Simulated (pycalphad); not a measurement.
An equivalent pycalphad script:

```python
from pycalphad import Database, equilibrium, calculate, variables as v
import numpy as np
db = Database('COST507.tdb')
comps = ['AL', 'TI', 'VA']
phases = ['AL11TI5', 'AL2TI', 'AL3M_D022', 'ALM_D019', 'ALTI', 'BCC_A2', 'FCC_A1', 'HCP_A3', 'LIQUID']
eq = equilibrium(db, comps, phases, {v.X('TI'): 0.1065, v.T: np.arange(1850, 499, -40), v.P: 101325, v.N: 1}, output=['HM', 'SM'])
```

All values are pycalphad results on the COST 507 light-alloy database (1999) (1 atm), not direct measurements. These are 1990s assessments: newer ones move some temperatures and phases. Amounts are mole fractions of atoms. Diffusion is slow at the low end, where real alloys seldom reach equilibrium.

Results at three of the temperatures:

```
T = 1610.00 K, P = 101325 Pa, N = 1 mol of atoms
G = -100186 J/mol, H = 40965 J/mol, S = 87.67 J/(mol K)  (SER reference)
chemical potentials (J/mol): Al -93961, Ti -152419
phase             fraction      x(Al)      x(Ti)
LIQUID              1.0000     0.8935     0.1065
```

```
T = 1450.00 K, P = 101325 Pa, N = 1 mol of atoms
G = -86670 J/mol, H = 29331 J/mol, S = 80.00 J/(mol K)  (SER reference)
chemical potentials (J/mol): Al -79268, Ti -148773
phase             fraction      x(Al)      x(Ti)
LIQUID              0.7368     0.9450     0.0550
AL3M_D022           0.2632     0.7492     0.2508
```

```
T = 530.00 K, P = 101325 Pa, N = 1 mol of atoms
G = -30303 J/mol, H = -9361 J/mol, S = 39.51 J/(mol K)  (SER reference)
chemical potentials (J/mol): Al -16850, Ti -143168
phase             fraction      x(Al)      x(Ti)
FCC_A1              0.5745     0.9998   0.000196
AL3M_D022           0.4255     0.7500     0.2500
```

Changes of the phase set, refined by bisection:

```tsv
T (K)	phases above	phases below
1544.6	LIQUID	AL3M_D022 + LIQUID
938.0	AL3M_D022 + LIQUID	AL3M_D022 + FCC_A1
```

Database names, with the compositions (at.%) that they take in these runs: AL3M_D022: Al 75 Ti 25. FCC_A1 is fcc.
